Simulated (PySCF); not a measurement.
Gas-phase reaction: 2 BrF + 3 GeF2 → GeBr2 + 2 GeF4

Computed with PySCF and rigid-rotor harmonic-oscillator thermochemistry at 1 bar. † marks an energy on the PBE0/def2-TZVP geometry and frequencies; other levels use their own. CCSD(T) freezes the core. 6-31G* has spherical d functions here. All species are closed-shell singlets. B3LYP is the form with VWN-RPA correlation. Br, Ge: all electrons, no relativistic terms. CCSD(T) isn't extrapolated to the basis-set limit.

```json
[
 {"level": "B3LYP/6-31G*", "ΔH°(298 K), kJ": "-715"},
 {"level": "B3LYP/def2-TZVP†", "ΔH°(298 K), kJ": "?"},
 {"level": "CCSD(T)/def2-SVP†", "ΔH°(298 K), kJ": "?"},
 {"level": "CCSD(T)/def2-TZVPP†", "ΔH°(298 K), kJ": "-828"},
 {"level": "M06-2X/def2-TZVP†", "ΔH°(298 K), kJ": "?"},
 {"level": "PBE0/def2-SVP†", "ΔH°(298 K), kJ": "-799"},
 {"level": "ωB97M-V/def2-TZVP†", "ΔH°(298 K), kJ": "-741"}
]
```

Task: Some entries are withheld; supply them.

Result: 
- B3LYP/def2-TZVP†, ΔH°(298 K), kJ: -688
- CCSD(T)/def2-SVP†, ΔH°(298 K), kJ: -831
- M06-2X/def2-TZVP†, ΔH°(298 K), kJ: -861
